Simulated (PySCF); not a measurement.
NiO2, SMILES [O]=[Ni]=[O], multiplicity 1. Heavy atoms are numbered as in [Ni:1](=[O:2])=[O:3].

Coordinates come from a B3LYP-D3(BJ)/def2-TZVP optimisation. A frequency run showed that this geometry is not a minimum. The spin state was assumed, not searched.

The numbers are results of r2SCAN/def2-TZVPD (PySCF), not measurements.

Mulliken values depend strongly on the basis, most of all with diffuse functions as here. ESP charges are fitted to the potential on shells at 1.4 to 2.0 van der Waals radii. Atomic charges (e), one atom of each kind:

```csv
atom,meta-Löwdin,ESP fit,Mulliken,IAO
Ni1,1.08,0.54,0.78,1.07
O2,-0.54,-0.27,-0.39,-0.53
```
